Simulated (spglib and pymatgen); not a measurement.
This cell was written in a non-standard basis with a shifted origin.

```xyz
14
Lattice="4.0518 4.8426 0.0000 -3.9936 9.6851 4.1295 0.0000 -9.6851 0.0000" Properties=species:S:1:pos:R:3 pbc="T T T"
Cu     0.3162     6.5315     3.3491
Cu     2.3130     1.6889     1.2844
Cu    -1.7097     4.1102     3.3491
Cu     0.2871     4.1102     1.2844
Nd     1.2855    -1.9387     0.2520
Nd    -0.7113     0.4739     2.3167
O      0.9872     4.8487     2.9121
O     -0.1986    -3.8610     0.5416
O      2.9840     3.3717     0.8474
O      1.6420     0.0061     1.7214
O     -1.2240     5.8241     4.0919
O      0.7728     2.3962     2.0271
O     -2.1955     2.3962     2.6064
O     -0.3548     8.2142     3.7861
```

Q: Reduce this cell to its standard setting and name the space group.

A: Monoclinic, point group 2/m, Pearson symbol mS28; the primitive cell holds 14 atoms. Sites, in one of the equivalent choices of origin:

Space group C2/c (No. 15); a = 8.104 Å, b = 9.685 Å, c = 5.745 Å, α = γ = 90.00°, β = 134.04°

| atom | site | symmetry | x | y | z |
|---|---|---|---|---|---|
| Nd | 4e | 2 | 0.0000 | 0.1246 | 0.2500 |
| Cu | 4c | -1 | 0.2500 | 0.2500 | 0.0000 |
| Cu | 4b | -1 | 0.0000 | 0.5000 | 0.0000 |
| O | 8f | 1 | 0.1486 | 0.3230 | 0.1799 |
| O | 8f | 1 | 0.2193 | 0.0762 | 0.1058 |

Structure: Materials Project mp-4371, relaxed with DFT. Worked out with spglib and pymatgen to 0.01 Å.
